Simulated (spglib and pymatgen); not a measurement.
# CsSrI3 in Cmcm

Space group Cmcm (No. 63); a = 4.881 Å, b = 16.258 Å, c = 12.329 Å, α = β = γ = 90.00°

```json
[
 {"atom": "Cs", "site": "4c", "symmetry": "m2m", "x": "0.0000", "y": "0.2485", "z": "0.7500"},
 {"atom": "Sr", "site": "4b", "symmetry": "2/m..", "x": "0.0000", "y": "0.5000", "z": "0.0000"},
 {"atom": "I", "site": "8f", "symmetry": "m..", "x": "0.0000", "y": "0.1326", "z": "0.0509"},
 {"atom": "I", "site": "4c", "symmetry": "m2m", "x": "0.0000", "y": "0.4349", "z": "0.2500"}
]
```

All I atoms are moved by 0.15 Å along [111], the rest is kept.

Q: Give the symmetry of the changed crystal and its independent sites.

A: Triclinic, point group 1 (order 1, from 8), Pearson symbol aP10. Geometry alone; nothing is said of energy. Sites in one of the equivalent settings:

Space group P1 (No. 1); a = 4.881 Å, b = 8.488 Å, c = 12.329 Å, α = β = 90.00°, γ = 106.71°

| atom | site | symmetry | x | y | z |
|---|---|---|---|---|---|
| Cs | 1a | 1 | 0.2485 | 0.4970 | 0.7500 |
| Cs | 1a | 1 | 0.7515 | 0.5030 | 0.2500 |
| Sr | 1a | 1 | 0.5000 | 0.0000 | 0.0000 |
| Sr | 1a | 1 | 0.5000 | 0.0000 | 0.5000 |
| I | 1a | 1 | 0.1326 | 0.2509 | 0.0437 |
| I | 1a | 1 | 0.8674 | 0.7205 | 0.9420 |
| I | 1a | 1 | 0.8674 | 0.7205 | 0.5437 |
| I | 1a | 1 | 0.1326 | 0.2509 | 0.4420 |
| I | 1a | 1 | 0.5651 | 0.1159 | 0.7429 |
| I | 1a | 1 | 0.4349 | 0.8555 | 0.2429 |

Coordinates from mp-1080232 of the Materials Project (computed, not measured). Worked out with spglib and pymatgen to 0.01 Å.
